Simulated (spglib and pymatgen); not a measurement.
# Ag2CO3 in P31c

Space group P31c (No. 159); a = b = 9.282 Å, c = 6.079 Å, α = β = 90.00°, γ = 120.00°

| atom | site | symmetry | x | y | z |
|---|---|---|---|---|---|
| Ag | 6c | 1 | 0.3313 | 0.3492 | 0.4950 |
| Ag | 6c | 1 | 0.0309 | 0.3340 | 0.2819 |
| C | 2a | 3.. | 0.0000 | 0.0000 | 0.3778 |
| C | 2b | 3.. | 0.6667 | 0.3333 | 0.2270 |
| C | 2b | 3.. | 0.3333 | 0.6667 | 0.2130 |
| O | 6c | 1 | 0.1599 | 0.0817 | 0.3773 |
| O | 6c | 1 | 0.1735 | 0.5922 | 0.2135 |
| O | 6c | 1 | 0.5070 | 0.2693 | 0.2287 |

Question: Do the factor-group analysis of the Γ-point phonons.

Answer: Point group 3m, 36 atoms in the primitive cell, 108 modes. Γ = 18A1 + 18A2 + 36E. Acoustic: A1 + E. IR active: 17A1 + 35E. Raman active: 17A1 + 35E. Silent: 18A2. (Labels as in phonopy's character tables, standard setting.)

The structure is the DFT-relaxed one (GGA, GGA+U or r2SCAN) of Materials Project entry mp-560717. Analysis: spglib and pymatgen, 0.01 Å.
